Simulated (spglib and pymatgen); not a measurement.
Film: GdOs2, P6₃/mmc (No. 194), a = b = 5.2966 Å, c = 8.9723 Å, α = β = 90.00°, γ = 120.00°.

Substrate: MgO, Fm-3m (No. 225), a = b = c = 4.1940 Å, α = β = γ = 90.00°; face (111).

### Question
How well do low-index faces of GdOs2 match MgO (111)? Give a small common cell within about 3 % in length and 1 % in angle.

### Answer
Several could match; the one computed here: lattice matching after Zur and McGill, cells up to 250 Å², about 3 % in length and 1 % in angle, strain as put on the film; geometry alone, chemistry at the interface ignored.

| film face | film meshes | substrate meshes | area (Å²) | side 1 (Å) | side 2 (Å) | angle (°) | strain 1 (%) | strain 2 (%) |
|---|---|---|---|---|---|---|---|---|
| (001) | 4 | 13 | 99.0 | 10.69 | 10.69 | 60.0 | +0.9 | +0.9 |
| (100) | none | – | – | – | – | – | – | – |
| (110) | none | – | – | – | – | – | – | – |
| (101) | 4 | 28 | 213.3 | 10.69 | 20.55 | 76.1 | +2.6 | -2.6 |

MgO: The structure is the DFT-relaxed one (GGA, GGA+U or r2SCAN) of Materials Project entry mp-1265.

The structure is the DFT-relaxed one (GGA, GGA+U or r2SCAN) of Materials Project entry mp-510184. By spglib and pymatgen, symprec 0.01 Å.
